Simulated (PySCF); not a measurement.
Gas-phase reaction: 2 SiF3NH2 ⇌ N2 + 2 H + F2 + 2 SiHF2

Method: PySCF energies plus ideal-gas RRHO corrections (1 bar). † marks an energy on the PBE0/def2-TZVP geometry and frequencies; other levels use their own. CCSD(T) freezes the core. 6-31G* has spherical d functions here. Open shells (unrestricted): H (multiplicity 2), SiHF2 (multiplicity 2); the rest are closed-shell singlets. B3LYP is the form with VWN-RPA correlation. SiF3NH2, SiHF2: computed as isolated molecules; such fragments, hydroxides, amides, oligomers or adducts are transient or little studied in the gas. CCSD(T) isn't extrapolated to the basis-set limit; its ΔH°(298 K) is 1725.5 kJ in def2-SVP and 1853.2 kJ in def2-TZVPP. The harmonic model lacks anharmonicity and excited electronic states, which grow with temperature; levels with a mode under 35 cm⁻¹ are left out. Internal rotation in SiF3NH2 is treated as a harmonic vibration of one conformer, which makes the entropy rough.

ΔH° and ΔS° at 298 K: B3LYP/6-31G* 1769 kJ, 514 J/K; B3LYP/def2-TZVP† 1813 kJ, 513 J/K; BLYP/def2-TZVP† 1721 kJ, 513 J/K; CCSD(T)/def2-SVP† 1726 kJ, 513 J/K; HF/6-31G* 1660 kJ, 512 J/K; HF/def2-TZVP† 1706 kJ, 513 J/K.

Problem. With the heat capacities included, give log10 K (1 bar) at 500, 800, 1200, 1600, 2500 K from B3LYP/6-31G*, B3LYP/def2-TZVP†, BLYP/def2-TZVP†, CCSD(T)/def2-SVP†, HF/6-31G*, HF/def2-TZVP†.

Solution. 
| T (K) | B3LYP/6-31G* | B3LYP/def2-TZVP† | BLYP/def2-TZVP† | CCSD(T)/def2-SVP† | HF/6-31G* | HF/def2-TZVP† |
|---|---|---|---|---|---|---|
| 500 | -157.9 | -162.6 | -152.9 | -153.4 | -146.7 | -151.3 |
| 800 | -88.5 | -91.5 | -85.4 | -85.7 | -81.5 | -84.4 |
| 1200 | -50.0 | -52.0 | -48.0 | -48.2 | -45.4 | -47.3 |
| 1600 | -30.8 | -32.3 | -29.3 | -29.5 | -27.4 | -28.8 |
| 2500 | -10.2 | -11.2 | -9.3 | -9.4 | -8.1 | -9.0 |
